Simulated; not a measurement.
## Converging the plane-wave cutoff: NaI (I4mm, 2 atoms in the cell)

```
CELL_PARAMETERS angstrom
      0.00000     3.24471     3.24471
      3.24471     0.00000     3.24471
      3.24471     3.24471     0.00000
ATOMIC_POSITIONS crystal
  Na 0.00771 0.00771 0.99229
  I  0.50000 0.50000 0.50000
```

Method: LDA (PW92), default PAW files made with PBE (plane waves).

Base settings: basis.ecutwfc = 420 eV; kpoints.mp_grid.grid = 7 7 7; hamiltonian.xc = lda; hamiltonian.pseudopotentials = {kind: paw} (the program's default PAW files); scf.occupations.method = fermi_dirac; scf.occupations.width = 0.01 eV.

The second cell is the first with its lattice scaled by 0.98.

The mesh stays at the base's, so the ladder's end is converged at best in this setting alone.

The first pressure column holds the program's estimate of the finite-basis (Pulay) stress, which hides part of the cutoff error; the other is without it.

Only quantities that move along the ladder and can be compared are tabulated.

The count of work is k-points × plane waves × bands × iterations; it is no time. 

The starting cell has typed, rounded lattice constants, without a prior relaxation at this level. Its lattice was rescaled by up to half a per cent. One atom was moved a little off its site on purpose.

| basis.ecutwfc | free energy less the last step's (meV/atom) | energy of the compressed cell less the first (meV/atom) | pressure (GPa) | pressure without the Pulay estimate (GPa) | largest difference of a force vector from the last step's (eV/Å) | count of work / last |
|---|---|---|---|---|---|---|
| 145 eV | 57787.48 | 349.87 | -12.04 | -1080.76 | 0.542 | 0.067 |
| 170 eV | 20600.46 | 47.82 | -7.90 | -458.98 | 0.251 | 0.078 |
| 190 eV | 8909.01 | 89.79 | -2.14 | -223.60 | 0.053 | 0.097 |
| 210 eV | 3904.27 | -46.95 | -1.87 | -110.33 | 0.012 | 0.11 |
| 230 eV | 1632.29 | -1.42 | -1.82 | -52.76 | 0.028 | 0.11 |
| 250 eV | 670.19 | -11.06 | -1.89 | -25.46 | 0.003 | 0.12 |
| 295 eV | 77.58 | -16.94 | -1.73 | -5.46 | 0.000 | 0.15 |
| 335 eV | 8.37 | -16.50 | -1.72 | -2.21 | 0.000 | 0.19 |
| 380 eV | 1.66 | -16.55 | -1.72 | -1.74 | 0.000 | 0.23 |
| 420 eV | 1.13 | -16.56 | -1.72 | -1.74 | 0.000 | 0.27 |
| 460 eV | 0.59 | -16.55 | -1.72 | -1.74 | 0.000 | 0.30 |
| 505 eV | 0.29 | -16.55 | -1.72 | -1.73 | 0.000 | 0.36 |
| 565 eV | 0.20 | -16.55 | -1.72 | -1.72 | 0.000 | 0.42 |
| 630 eV | 0.14 | -16.55 | -1.72 | -1.72 | 0.000 | 0.49 |
| 735 eV | 0.08 | -16.55 | -1.72 | -1.72 | 0.000 | 0.63 |
| 840 eV | 0.04 | -16.55 | -1.72 | -1.72 | 0.000 | 0.76 |
| 1010 eV | 0.00 | -16.55 | -1.72 | -1.72 | 0.000 | 1.0 |

Coarsest basis.ecutwfc that holds the pressure without the Pulay estimate within 1 GPa of the last step, with all finer ones: 335 eV, at 0.19 of the last step's count of work; the step before is off by 3.7 GPa.

Coarsest basis.ecutwfc that holds the pressure within 1 GPa of the last step, with all finer ones: 190 eV, at 0.097 of the last step's count of work; the step before is off by 6.2 GPa.

Coarsest basis.ecutwfc that holds the free energy within 2 meV/atom of the last step, with all finer ones: 380 eV, at 0.23 of the last step's count of work; the step before is off by 8.4 meV/atom.

The energy difference between the two cells stays within 1 meV/atom of the last step's from 295 eV on, the total only from 460 eV on: much of the error is common to both cells and cancels.

At the lowest cutoff the pressure without the Pulay estimate lies 1080 GPa under the last step's, the usual sign of Pulay stress in an incomplete plane-wave basis.

Keys are those of the program.
